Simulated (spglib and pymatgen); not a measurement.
Pr3Sb4Pt3: cubic, a = 9.9830 Å, b = 9.9830 Å, c = 9.9830 Å, α = 90.00°, β = 90.00°, γ = 90.00°.

Task: Compute d for (3 -1 -2) and (3 0 -2) and their interplanar angle.

Result: d(3 -1 -2) = 2.668 Å, d(3 0 -2) = 2.769 Å, angle between normals 15.5°; both lie in the zone [203].

Task: Compute d for (012) and (-1 3 0) and their interplanar angle.

Result: d(012) = 4.465 Å, d(-1 3 0) = 3.157 Å, angle between normals 64.9°; both lie in the zone [-6 -2 1].

Task: Compute d for (0 -1 3) and (-1 -2 3) and their interplanar angle.

Result: d(0 -1 3) = 3.157 Å, d(-1 -2 3) = 2.668 Å, angle between normals 21.6°; both lie in the zone [3 -3 -1].

Structure: Materials Project mp-1105663, relaxed with DFT. (spglib and pymatgen; tolerance 0.01 Å.)
